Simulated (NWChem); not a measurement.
```json
[
 {"": "A", "SMILES": "O=CC[SeH]", "formula": "C2H4OSe", "geometry optimised at": "PBE-D3(BJ)/def2-SVP"},
 {"": "B", "SMILES": "[CH3][Cr](=[O])(=[S])[Cl]", "formula": "CH3ClCrOS", "geometry optimised at": "B3LYP/6-31G* (spherical d)"},
 {"": "C", "SMILES": "[CH3][Bi]([CH3])[Cl]", "formula": "C2H6BiCl", "geometry optimised at": "PBE0/def2-SVP"},
 {"": "D", "SMILES": "[Ag](<-[OH2])[O]C", "formula": "CH5AgO2", "geometry optimised at": "PBE0/def2-SVP"}
]
```

### Question
Rank by dipole moment, lowest first, as NWChem gives it at PBE/def2-SVP; def2 core potentials past Kr. Flexible species stand in one conformer each, which need not be the lowest.

### Answer
B (1.74 D), A (2.55 D), C (3.32 D), D (6.78 D)
